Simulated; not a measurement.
# Ba3PN (model cell, started as antiperovskite): following an unstable mode

Aim: this structure of Ba3PN (model cell, started as antiperovskite) is to be tested for unstable modes, and one is followed downhill.

Program: an electronic-structure code. Level of theory: DFT PBEsol, scalar-relativistic, plane waves, PAW; PAW set soft_1. Results are calculated unless marked as measured.

Most raw output is cut from this account.

The structure was built from a prototype and need not be the compound's stable phase.

**1. The structure**

Symmetry: Pm-3m, No. 221, cubic system. The conventional cell has a = 5.312 Å, b = 5.312 Å, c = 5.312 Å, α = 90.00°, β = 90.00°, γ = 90.00°. Nearest to P lie 12 Ba at 3.76 Å. Nearest to N lie 6 Ba at 2.66 Å. Nearest to Ba lie 2 N at 2.66 Å and 8 Ba at 3.76 Å and 4 P at 3.76 Å. Farther neighbours and most contacts between anions are not listed.

**2. The dispersion**

The cell comes from relaxations at this level that are not shown. Stability and thermal properties need the whole zone. Linear response on a 2×2×2 q mesh gives force constants as far as a supercell of that size would.

File input.yaml:

```yaml
crystal:
  lattice:
    - [5.3115276496, 0.0, 0.0]
    - [0.0, 5.3115276496, 0.0]
    - [0.0, 0.0, 5.3115276496]
  atoms:
    - { symbol: P, position: [0.0, 0.0, 0.0] }
    - { symbol: "N", position: [0.5, 0.5, 0.5] }
    - { symbol: Ba, position: [0.5, 0.5, 0.0] }
    - { symbol: Ba, position: [0.5, 0.0, 0.5] }
    - { symbol: Ba, position: [0.0, 0.5, 0.5] }
kpoints:
  mp_grid: { grid: [8, 8, 8] }
hamiltonian:
  xc: pbesol
  pseudopotentials: { kind: paw, paw: { folder: soft_1 }, xc_functional: pbe }
scf:
  occupations: { method: methfessel_paxton, width: 0.2 }
output:
  eigenvalues: true
phonons:
  method: dfpt
  qmesh: [2, 2, 2]
  temperatures: { t_max: 1000, t_step: 50 }
  qpath:
    path:
      - [[0.0, 0.0, 0.0], [0.0, 0.5, 0.0], [0.5, 0.5, 0.0], [0.0, 0.0, 0.0], [0.5, 0.5, 0.5], [0.0, 0.5, 0.0]]
      - [[0.5, 0.5, 0.5], [0.5, 0.5, 0.0]]
    npoints: 10
```

Run with:

```bash
$ dft run input.yaml --threads 4 --pin off --max-ram 16384MiB --backend cpu --events-out ev --progress --plain --runs-dir out
```

It took 4 min on 4 threads of Arm Neoverse V2, shared host; peak memory 1.6 GiB.

Numbers from this step:

```
volume per atom                                         : 29.97 Å³
gap on the k-mesh                                       : 0 eV
sum-rule residual before enforcement                    : 3.70e-5 eV/Å²
lowest frequency on the path                            : -226.6 cm⁻¹
point group                                             : m-3m
highest frequency on the path or at a solved wavevector : 375.9 cm⁻¹
highest optical mode at the zone centre (no LO-TO term) : 124.5 cm⁻¹
lowest optical zone-centre mode                         : -226.6 cm⁻¹
lowest mode on the q mesh (acoustic modes at Γ apart)   : -226.6 cm⁻¹
```

Frequencies (cm⁻¹) solved at each irreducible wavevector; negative means imaginary. Frequencies by wavevector, by row:

| q in reciprocal lattice units | star | mode 1 | mode 2 | mode 3 | mode 4 | mode 13 | mode 14 | mode 15 |
| --- | --- | --- | --- | --- | --- | --- | --- | --- |
| 0 0 0 | 1 | -226.6 | -226.6 | -226.6 | -59.3 | 124.5 | 124.5 | 124.5 |
| 0 0 -0.5 | 3 | -118.3 | -118.3 | -31.5 | 10.2 | 113.2 | 162.1 | 353.6 |
| 0 -0.5 -0.5 | 3 | -52.8 | -30.3 | -30.3 | 25.8 | 161.9 | 351.8 | 351.8 |
| -0.5 -0.5 -0.5 | 1 | -52.7 | -52.7 | -52.7 | 33.5 | 375.9 | 375.9 | 375.9 |

Interpolated from a 2×2×2 q mesh. Phonon branches along the path, in cm⁻¹:

| point | branch 1 | branch 2 | branch 3 | branch 4 | branch 12 | branch 13 | branch 14 | branch 15 |
| --- | --- | --- | --- | --- | --- | --- | --- | --- |
| Γ | -227 | -227 | -227 | -59 | 34 | 124 | 124 | 124 |
| halfway | -179 | -179 | -49 | -49 | 120 | 120 | 138 | 196 |
| X | -118 | -118 | -32 | 10 | 113 | 113 | 162 | 354 |
| halfway | -60 | -51 | -45 | 21 | 125 | 154 | 245 | 352 |
| M | -53 | -30 | -30 | 26 | 152 | 162 | 352 | 352 |
| halfway | -123 | -55 | -40 | -38 | 119 | 143 | 220 | 224 |
| Γ | -227 | -227 | -227 | -59 | 34 | 124 | 124 | 124 |
| halfway | -55 | -41 | -41 | 26 | 152 | 243 | 243 | 246 |
| R | -53 | -53 | -53 | 34 | 179 | 376 | 376 | 376 |
| halfway | -53 | -46 | -32 | 11 | 162 | 263 | 268 | 358 |
| X | -118 | -118 | -32 | 10 | 113 | 113 | 162 | 354 |
| jump to R | -53 | -53 | -53 | 34 | 179 | 376 | 376 | 376 |
| halfway | -53 | -44 | -44 | 34 | 171 | 286 | 364 | 364 |
| M | -53 | -30 | -30 | 26 | 152 | 162 | 352 | 352 |

Symmetry leaves 4 wavevectors to solve. The lowest mode among them, the acoustic zeros apart, lies at Γ and is imaginary, 226.6i cm⁻¹, so the energy falls along it.

**3. The mode frozen in, largest atomic shift 0 Å**

The mode followed lies at q = (0, 0, -0.5) with frequency 118.3i cm⁻¹ and is 2-fold degenerate, one of the unstable modes though not the softest. At small amplitude the distorted cell has space group no. 63 by a symmetry search on the positions. The undistorted cell that holds it gives the zero of energy on the same k mesh.

System of this step: Ba3PN (model cell, started as antiperovskite). It takes space group Pm-3m (No. 221, cubic). Conventional cell: a = 5.312 Å, b = 5.312 Å, c = 5.312 Å, α = 90.00°, β = 90.00°, γ = 90.00°. Nearest to P lie 12 Ba at 3.76 Å. N has 6 Ba at 2.66 Å nearest. Nearest to Ba lie 2 N at 2.66 Å and 4 P at 3.76 Å and 8 Ba at 3.76 Å. Ba has 2 N at 2.66 Å and 4 P at 3.76 Å and 8 Ba at 3.76 Å nearest. Farther neighbours and most contacts between anions are not listed.

File input.yaml:

```yaml
crystal:
  lattice:
    - [5.3115276496, 0.0, 0.0]
    - [0.0, 5.3115276496, 0.0]
    - [0.0, 0.0, 10.6230552991]
  atoms:
    - { symbol: P, position: [0.0, 0.0, 0.0] }
    - { symbol: P, position: [0.0, 0.0, 0.5] }
    - { symbol: "N", position: [0.5, 0.5, 0.25] }
    - { symbol: "N", position: [0.5, 0.5, 0.75] }
    - { symbol: Ba, position: [0.5, 0.5, 0.5] }
    - { symbol: Ba, position: [0.5, 0.5, 0.0] }
    - { symbol: Ba, position: [0.5, 0.0, 0.25] }
    - { symbol: Ba, position: [0.5, 0.0, 0.75] }
    - { symbol: Ba, position: [0.0, 0.5, 0.25] }
    - { symbol: Ba, position: [0.0, 0.5, 0.75] }
kpoints:
  mp_grid: { grid: [8, 8, 4] }
hamiltonian:
  xc: pbesol
  pseudopotentials: { kind: paw, paw: { folder: soft_1 }, xc_functional: pbe }
scf:
  occupations: { method: methfessel_paxton, width: 0.2 }
output:
  forces: true
  stress: true
  eigenvalues: true
```

It took 9.9 s on 4 threads; peak memory 0.98 GiB.

Numbers from this step:

- pressure: -0.009457 GPa
- energy from the undistorted cell: 0 meV/atom

The run ends at a pressure of -0.01 GPa.

**4. The mode frozen in, largest atomic shift 0.14 Å**

The atoms are moved along the unstable eigenvector, the largest shift by 0.14 Å, with the cell fixed.

input.yaml, the sections that differ from step 3:

```yaml
crystal:
  lattice:
    - [5.3115276496, 0.0, 0.0]
    - [0.0, 5.3115276496, 0.0]
    - [0.0, 0.0, 10.6230552991]
  atoms:
    - { symbol: P, position: [0.0, 0.0, 0.0] }
    - { symbol: P, position: [0.0, 0.0, 0.5] }
    - { symbol: "N", position: [0.5186377547, 0.4813622453, 0.25] }
    - { symbol: "N", position: [0.4813622453, 0.5186377547, 0.75] }
    - { symbol: Ba, position: [0.5, 0.5, 0.5] }
    - { symbol: Ba, position: [0.5, 0.5, 0.0] }
    - { symbol: Ba, position: [0.4961553822, 0.000661561, 0.25] }
    - { symbol: Ba, position: [0.5038446178, -0.000661561, 0.75] }
    - { symbol: Ba, position: [-0.000661561, 0.5038446178, 0.25] }
    - { symbol: Ba, position: [0.000661561, 0.4961553822, 0.75] }
# kpoints, hamiltonian, scf, output: as in step 3
```

Elapsed: 14 s, on 4 threads; peak memory 1.1 GiB.

Numbers from this step:

```
pressure                         : -0.07654 GPa
gap on the k-mesh                : 0.03382 eV
energy from the undistorted cell : -1.241 meV/atom
```

The energy, extrapolated to zero smearing, is -1.24 meV/atom against the undistorted cell.

The run ends at a pressure of -0.08 GPa, with forces up to 0.10 eV/Å.

**5. Energy along the mode, all amplitudes (two of the runs are shown above)**

An imaginary frequency means negative curvature, so the energy should fall and then rise again as anharmonic terms take over.

This step gave:

```
depth at the lowest point sampled  : 1.241 meV/atom
largest atomic shift at that point : 0.14 Å
```

Table of energy from the parent by largest atomic shift:

| largest atomic shift (Å) | energy from the parent (meV/atom) |
| --- | --- |
| 0.000 | 0 |
| 0.040 | -0.163 |
| 0.080 | -0.58 |
| 0.140 | -1.24 |
| 0.220 | -0.873 |
| 0.320 | 3.95 |
| 0.450 | 21.4 |

Displacement at unit largest shift by atom:

| atom | x (Å) | y (Å) | z (Å) | size |
| --- | --- | --- | --- | --- |
| P1 | 0.000 | 0.000 | 0.000 | 0.000 |
| P2 | 0.000 | 0.000 | 0.000 | 0.000 |
| N3 | 0.707 | -0.707 | 0.000 | 1.000 |
| N4 | -0.707 | 0.707 | 0.000 | 1.000 |
| Ba5 | 0.000 | 0.000 | 0.000 | 0.000 |
| Ba6 | 0.000 | 0.000 | 0.000 | 0.000 |
| Ba7 | -0.146 | 0.025 | 0.000 | 0.148 |
| Ba8 | 0.146 | -0.025 | 0.000 | 0.148 |
| Ba9 | -0.025 | 0.146 | 0.000 | 0.148 |
| Ba10 | 0.025 | -0.146 | 0.000 | 0.148 |

The lowest of the steps tried is at 0.14 Å, 1.24 meV/atom below the parent; the bottom of the well need not coincide with a step.

**6. Relaxation from the frozen mode**

Starting from the lowest point found, all atoms and the cell are let go, so that strain and other modes of the same symmetry can join in.

Changes to input.yaml since step 4:

```diff
@@ -27 +27,6 @@
   eigenvalues: true
+relax:
+  adjacent_minimum: "off"
+  f_tol: 0.002
+  max_steps: 120
+  cell: { stress_tol: 0.03 }
```

It took 2.6 min on 4 threads; peak memory 1.2 GiB.

Relaxation path:

| step | energy less that of the first step (eV) | largest force component (eV/Å) | pressure (GPa) | volume (Å³) |
| --- | --- | --- | --- | --- |
| 1 | 0.0000 | 0.1035 | -0.08 | 299.70 |
| 2 | -0.0264 | 0.1249 | -0.07 | 298.60 |
| 3 | -0.0783 | 0.2754 | 0.02 | 296.41 |
| 4 | -0.1109 | 0.1584 | 0.11 | 296.22 |
| 5 | -0.1279 | 0.1000 | 0.00 | 297.48 |
| 6 | -0.1351 | 0.0166 | 0.00 | 296.96 |
| 7 | -0.1361 | 0.0074 | 0.01 | 296.83 |
| 8 | -0.1362 | 0.0059 | 0.01 | 296.80 |
| 9 | -0.1363 | 0.0018 | 0.01 | 296.78 |
| 10 | -0.1362 | 0.0002 | -0.01 | 296.86 |
| 11* | -0.1353 | 0.0002 | -0.01 | 296.86 |

Relaxation steps marked * repeat the geometry before them on a plane-wave basis chosen anew for their cell, so energy and pressure can jump there.

Forces are held to the 8 operations that the run works with; a distortion that breaks them can't arise in this run.

| conventional cell, symmetrised | before | after | change |
| --- | --- | --- | --- |
| a (Å) | 7.512 | 7.510 | -0.0 % |
| b (Å) | 7.512 | 7.402 | -1.5 % |
| c (Å) | 10.623 | 10.681 | +0.5 % |
| volume (Å³/atom) | 29.97 | 29.69 | -0.9 % |

The atoms that moved most (Å, as changes of fractional coordinates times the final cell):

| atom | dx | dy | dz | length |
| --- | --- | --- | --- | --- |
| Ba8 | 0.413 | -0.162 | 0.000 | 0.444 |
| Ba9 | -0.162 | 0.413 | 0.000 | 0.444 |
| Ba10 | 0.162 | -0.413 | 0.000 | 0.444 |
| Ba7 | -0.413 | 0.162 | 0.000 | 0.444 |
| N4 | 0.151 | -0.151 | 0.000 | 0.214 |
| N3 | -0.151 | 0.151 | 0.000 | 0.214 |

Final coordinates:

```
P N Ba
1.0
     5.27199    0.03808    0.00000
     0.03808    5.27199    0.00000
     0.00000    0.00000   10.68126
P N Ba
2 2 6
Direct
  0.00000 0.00000 0.00000
  0.00000 0.00000 0.50000
  0.48976 0.51024 0.25000
  0.51024 0.48976 0.75000
  0.50000 0.50000 0.50000
  0.50000 0.50000 0.00000
  0.41754 0.03191 0.25000
  0.58246 0.96809 0.75000
  0.96809 0.58246 0.25000
  0.03191 0.41754 0.75000
```

This step gave:

```
pressure          : -0.009721 GPa
volume per atom   : 29.69 Å³
gap on the k-mesh : 0 eV
```

The distorted start has space group Cmcm; the relaxation ends in Cmcm.

**7. The new phase in its own primitive cell**

The relaxed structure is symmetrised, reduced to its primitive cell and relaxed tightly, as its phonons need.

input.yaml, the sections that differ from step 6:

```yaml
crystal:
  lattice:
    - [3.7547856097, -3.7009354072, 0.0]
    - [3.7547856097, 3.7009354072, 0.0]
    - [0.0, 0.0, 10.6812625351]
  atoms:
    - { symbol: P, position: [0.0, 0.0, 0.0] }
    - { symbol: P, position: [0.0, 0.0, 0.5] }
    - { symbol: "N", position: [0.4897558036, 0.5102441964, 0.25] }
    - { symbol: "N", position: [0.5102441964, 0.4897558036, 0.75] }
    - { symbol: Ba, position: [0.5, 0.5, 0.5] }
    - { symbol: Ba, position: [0.5, 0.5, 0.0] }
    - { symbol: Ba, position: [0.4175428723, 0.0319147344, 0.25] }
    - { symbol: Ba, position: [0.5824571277, 0.9680852656, 0.75] }
    - { symbol: Ba, position: [0.9680852656, 0.5824571277, 0.25] }
    - { symbol: Ba, position: [0.0319147344, 0.4175428723, 0.75] }
relax:
  adjacent_minimum: "off"
  f_tol: 0.001
  max_steps: 60
  cell: { stress_tol: 0.01 }
# kpoints, hamiltonian, scf, output: as in step 6
```

Run time: 59 s. Hardware: 4 threads; peak memory 1.2 GiB.

Little changed from the start: no atom moved by 0.005 Å and no cell edge by 0.1 %.

Numbers from this step:

| Item | Value |
| --- | --- |
| pressure | -0.002060 GPa |
| volume per atom | 29.68 Å³ |

The largest force component left is 0.16 meV/Å and the pressure is -0.002 GPa, within the tolerances set. The cell now holds 29.68 Å³/atom.

**8. Modes of the new phase, k-mesh 8×8×4**

A relaxed structure may still be a saddle point, so its zone-centre modes are computed. No field response is asked, since the mesh shows no gap.

input.yaml, the sections that differ from step 7:

```yaml
crystal:
  lattice:
    - [3.7546450996, -3.7005462621, 0.0]
    - [3.7546450996, 3.7005462621, 0.0]
    - [0.0, 0.0, 10.6808234396]
  atoms:
    - { symbol: P, position: [0.0, 0.0, 0.0] }
    - { symbol: P, position: [0.0, 0.0, 0.5] }
    - { symbol: "N", position: [0.4897476851, 0.5102523149, 0.25] }
    - { symbol: "N", position: [0.5102523149, 0.4897476851, 0.75] }
    - { symbol: Ba, position: [0.5, 0.5, 0.5] }
    - { symbol: Ba, position: [0.5, 0.5, 0.0] }
    - { symbol: Ba, position: [0.417538341, 0.0319109949, 0.25] }
    - { symbol: Ba, position: [0.582461659, 0.9680890051, 0.75] }
    - { symbol: Ba, position: [0.9680890051, 0.582461659, 0.25] }
    - { symbol: Ba, position: [0.0319109949, 0.417538341, 0.75] }
output:
  eigenvalues: true
phonons:
  method: dfpt
# kpoints, hamiltonian, scf: as in step 7
# relax: removed
```

Run time: 12 min. Hardware: 4 threads; peak memory 6.9 GiB.

Numbers from this step:

```yaml
sum_rule_residual_before_enforcement: 1.42e-4 eV/Å²
point_group: mmm
highest_optical_mode_at_the_zone_centre_no_lo_to_term: 353.4 cm⁻¹
lowest_optical_zone_centre_mode: -167.4 cm⁻¹
```

Patterns of degenerate modes are one choice out of their space. The modes at Γ (shares of kinetic energy by element, %) (negative means imaginary):

| mode | frequency (cm⁻¹) | symmetry | P % | N % | Ba % |
| --- | --- | --- | --- | --- | --- |
| 1 | -167.4 | B1u | 3 | 91 | 5 |
| 2 | -72.4 | B3u | 12 | 16 | 72 |
| 3 | -69.9 | B2u | 5 | 17 | 79 |
| 4 | -46.1 | Au | 11 | 0 | 89 |
| 5 | 0.0 | acoustic | 7 | 3 | 90 |
| 6 | 0.0 | acoustic | 7 | 3 | 90 |
| 7 | 0.0 | acoustic | 7 | 3 | 90 |
| 8 | 13.0 | B1u | 30 | 2 | 68 |
| 9 | 33.9 | B1g | 0 | 2 | 98 |
| 10 | 34.7 | Ag | 0 | 2 | 98 |
| 11 | 37.4 | B2g | 0 | 0 | 100 |
| 12 | 38.5 | Au | 0 | 0 | 100 |
| 13 | 40.9 | B1u | 61 | 3 | 36 |
| 14 | 56.2 | B2u | 76 | 0 | 23 |
| 15 | 62.0 | B3u | 49 | 2 | 49 |
| 16 | 83.4 | B3g | 0 | 1 | 99 |
| 17 | 91.5 | Au | 89 | 0 | 11 |
| 18 | 103.9 | B1g | 0 | 2 | 98 |
| 19 | 111.7 | B2u | 17 | 3 | 80 |
| 20 | 112.5 | B3u | 29 | 7 | 64 |
| 21 | 121.1 | Ag | 0 | 1 | 99 |
| 22 | 121.4 | B1u | 5 | 0 | 95 |
| 23 | 126.5 | B2u | 13 | 12 | 75 |
| 24 | 126.9 | B1u | 94 | 0 | 6 |
| 25 | 161.6 | B2u | 3 | 65 | 32 |
| 26 | 166.8 | B3u | 3 | 71 | 26 |
| 27 | 189.0 | B2u | 79 | 0 | 20 |
| 28 | 222.6 | Ag | 0 | 96 | 4 |
| 29 | 231.3 | B1g | 0 | 96 | 4 |
| 30 | 353.4 | B3g | 0 | 99 | 1 |

Displacements in mode 1 (-167.4 cm⁻¹), the largest set to 1:
```
P1   0.00  0.09  0.09
P2   0.00 -0.09  0.09
N3   0.00  0.00  1.00
N4   0.00  0.00  1.00
Ba5  0.00  0.01 -0.01
Ba6  0.00 -0.01 -0.01
Ba7  0.00  0.00 -0.05
Ba8  0.00  0.00 -0.05
Ba9  0.00  0.00 -0.05
Ba10 0.00  0.00 -0.05
```

Displacements in mode 4 (-46.1 cm⁻¹), the largest set to 1:
```
P1  -1.00  0.00  0.00
P2   1.00  0.00  0.00
N3   0.00  0.00  0.00
N4   0.00  0.00  0.00
Ba5 -0.63  0.00  0.00
Ba6  0.63  0.00  0.00
Ba7  0.00  0.00 -0.84
Ba8  0.00  0.00 -0.84
Ba9  0.00  0.00  0.84
Ba10 0.00  0.00  0.84
```

Before it was imposed, the acoustic sum rule was missed by 1.4e-4 eV/Å². Small misses are needed for a sound result but don't prove that mesh and cutoff are converged. The lowest optical mode is imaginary, 167.4i cm⁻¹, so the energy falls along it.

**9. Summary of results**

```
unstable mode of the parent                                                      : q = (0, 0, -0.5), 118i cm⁻¹
depth at the lowest point sampled                                                : 1.24 meV/atom
largest atomic shift at that point                                               : 0.14 Å
space group reached (within 0.01 Å)                                              : Cmcm
energy gained over the parent (first relaxation, on the mesh of the frozen mode) : 14.8 meV/atom
volume per atom, phase reached                                                   : 29.7 Å³
lowest optical zone-centre mode, phase reached                                   : -167 cm⁻¹
highest optical mode at the zone centre (no LO-TO term), phase reached           : 353 cm⁻¹
```

**Reading.** From this start the structure relaxes into Cmcm, 14.8 meV/atom below the parent. At the parent's cell the well is 1.241 meV/atom deep on the steps tried, with its lowest point at a shift of 0.14 Å. Relaxing atoms and cell changes the gain by +13.53 meV/atom against the lowest step (energies at zero smearing). Most of the total comes from this relaxation. The frozen pattern makes up only 1 % of the final shifts of the atoms, so other modes or strain give most of the change. The new phase still has an imaginary mode at the zone centre of its cell, so it is a saddle point on the way to a lower structure. Of the 6 patterns followed to their end from this parent, this one ends 11.7 meV/atom above the lowest, P4mm. Each path keeps the symmetry of its pattern, so a lower phase may lie along a pattern not tried. With no gap, or one that is small against the smearing, the frequencies hang on the k mesh and the smearing, most of all near Kohn anomalies. Spin-orbit coupling is left out, which can matter for the heavy elements here. The PAW files were made for PBE and serve the other functionals too. The starting cell was built on a prototype and not taken from a measurement, so the phase need not exist.

[Logs are printed without paths, hosts, clocks, repeated set-up lines and the standing remarks that a program may print on its own settings, such as how far it seeks lower states.]

[Hosts, paths, dates, database ids (printed as entryN), source tags and the programs' standing remarks are cut or masked in the printed files.]
